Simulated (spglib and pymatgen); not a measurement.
**Fe(PdSe)2 structure problem**

```yaml
crystal:
  lattice:
    - [-2.97507, 5.35471, 2.54969]
    - [2.97507, -5.35471, 2.54969]
    - [2.97507, 5.35471, -2.54969]
  atoms:
    - { symbol: Fe, position: [0.25000, 0.25000, 0.00000] }
    - { symbol: Fe, position: [0.75000, 0.75000, 0.00000] }
    - { symbol: Pd, position: [0.11131, 0.38002, 0.49133] }
    - { symbol: Pd, position: [0.88869, 0.61998, 0.50867] }
    - { symbol: Pd, position: [0.38869, 0.88002, 0.26871] }
    - { symbol: Pd, position: [0.61131, 0.11998, 0.73129] }
    - { symbol: Se, position: [0.35606, 0.29819, 0.65425] }
    - { symbol: Se, position: [0.64394, 0.70181, 0.34575] }
    - { symbol: Se, position: [0.14394, 0.79819, 0.94213] }
    - { symbol: Se, position: [0.85606, 0.20181, 0.05787] }
```

Question: Reduce this cell to its standard setting and name the space group.

Answer: Orthorhombic, point group mmm, Pearson symbol oI20; the primitive cell holds 10 atoms. Sites, in one of the equivalent choices of origin:

Space group Ibam (No. 72); a = 5.9501 Å, b = 10.7094 Å, c = 5.0994 Å, α = β = γ = 90.00°

```json
[
 {"atom": "Fe", "site": "4a", "symmetry": "222", "x": "0.0000", "y": "0.0000", "z": "0.2500"},
 {"atom": "Pd", "site": "8j", "symmetry": "..m", "x": "0.3800", "y": "0.1113", "z": "0.0000"},
 {"atom": "Se", "site": "8j", "symmetry": "..m", "x": "0.2982", "y": "0.3561", "z": "0.0000"}
]
```

The structure is the DFT-relaxed one (GGA, GGA+U or r2SCAN) of Materials Project entry mp-12466. Worked out with spglib and pymatgen to 0.01 Å.
